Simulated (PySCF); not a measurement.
Gas-phase reaction: WCl6 + 6 HF ⇌ WF6 + 3 H2 + 3 Cl2

Method: PySCF energies (xtb for GFN2) plus ideal-gas RRHO corrections (1 bar). † marks an energy on the PBE0/def2-TZVP geometry and frequencies; other levels use their own. MP2 freezes the core. All species are closed-shell singlets. B3LYP is the form with VWN-RPA correlation. W: scalar-relativistic def2 core potential, no spin-orbit coupling. MP2 isn't extrapolated to the basis-set limit; its ΔH°(298 K) is 444.3 kJ in def2-SVP and 503.6 kJ in def2-TZVPP. The harmonic model lacks anharmonicity and excited electronic states, which grow with temperature; levels with a mode under 35 cm⁻¹ are left out. Soft modes under 120 cm⁻¹ make the harmonic entropy rough for WCl6.

| level | ΔE electronic, kJ | ΔH°(298 K), kJ | ΔS°(298 K), J/K | ΔG°(1200 K), kJ |
|---|---|---|---|---|
| B3LYP/def2-TZVP† | 309 | 261 | -50 | 315 |
| GFN2-xTB | -290 | -343 | -42 | -304 |
| MP2/def2-TZVPP† | 551 | 504 | -50 | 558 |
| PBE/def2-SVP | 244 | 199 | -43 | 245 |
| PBE/def2-TZVP† | 328 | 280 | -50 | 335 |
| PBE0/def2-QZVP† | 406 | 358 | -50 | 413 |
| PBE0/def2-SVP† | 360 | 312 | -50 | 366 |
| PBE0/def2-TZVP | 385 | 337 | -50 | 392 |
| r2SCAN/def2-TZVP† | 344 | 296 | -50 | 351 |
| LDA/def2-TZVP† | 372 | 324 | -50 | 379 |
| ωB97M-V/def2-TZVP† | 332 | 284 | -50 | 339 |
ΔH° is lowest at GFN2-xTB and highest at MP2/def2-TZVPP†. No reference value is set beside these.
